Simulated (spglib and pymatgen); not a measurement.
Space group P2₁/c (No. 14); a = 5.8205 Å, b = 5.9189 Å, c = 10.1104 Å, α = 90.00°, β = 125.02°, γ = 90.00°

```tsv
atom	site	symmetry	x	y	z
Sr	4e	1	0.2426	0.4629	0.2513
Er	2d	-1	0.5000	0.0000	0.5000
Ta	2a	-1	0.0000	0.0000	0.0000
O	4e	1	0.3136	0.0232	0.2359
O	4e	1	0.1543	0.2265	0.4563
O	4e	1	0.7646	0.1990	0.0388
```

### Question
With the formal charges Sr +2, Er +3, Ta +5, O -2, give the electrostatic site potentials and the Ewald energy per formula unit.

### Answer
Ewald energy -353.14 eV per Sr2ErTaO6 (-34073 kJ/mol). Potentials: Sr (4e) -19.78 V, Er (2d) -32.49 V, Ta (2a) -51.14 V, O (4e at 0.314, 0.023, 0.236) 22.90 V, O (4e at 0.154, 0.227, 0.456) 22.73 V, O (4e at 0.765, 0.199, 0.039) 22.87 V (zero of potential: the cell average). This is the point-charge term alone, without repulsion, polarisation or covalency.

Structure: Materials Project mp-1208927, relaxed with DFT. By spglib and pymatgen, symprec 0.01 Å.
